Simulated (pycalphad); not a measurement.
CALPHAD calculation (pycalphad, COST 507 light-alloy database (1999)), 1 atm. No gas phase is included, though pure Zn would boil below 1450 K. The database dates from 1999; later assessments differ in places, in temperatures and in the compounds included. Diffusion is slow at the low end, where real alloys seldom reach equilibrium.

# Cu-0.71Zn (at.%): equilibrium cooling sequence

```tsv
T (K)	phases above	phases below
1355.3	liquid	fcc + liquid
1354.3	fcc + liquid	fcc
```

Changes were sought between steps of 50 K, so a narrower field can be missed.
